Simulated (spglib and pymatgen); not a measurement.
TbB2Ir3: a form to analyse

```
CELL_PARAMETERS angstrom
      5.43888     0.00000     0.00000
     -2.71944     4.71021     0.00000
      0.00000     0.00000     3.15145
ATOMIC_POSITIONS crystal
  Tb 0.00000 0.00000 0.50000
  B  0.66667 0.33333 0.50000
  B  0.33333 0.66667 0.50000
  Ir 0.00000 0.50000 0.00000
  Ir 0.50000 0.00000 0.00000
  Ir 0.50000 0.50000 0.00000
```

Problem. Compute the reciprocal basis b1, b2, b3 (a_i·b_j = 2π δ_ij).

Solution. rows in 1/Å:
```
1.1552  0.6670  0.0000
0.0000  1.3340  0.0000
0.0000  0.0000  1.9937
```

Zone volume 3.072 Å⁻³.

Problem. Reduce the Γ-centred 9×9×14 Monkhorst–Pack mesh by symmetry and time reversal: how many points are left?

Solution. 96 of 1134.

Coordinates from mp-1025075 of the Materials Project (computed, not measured). By spglib and pymatgen, symprec 0.01 Å.
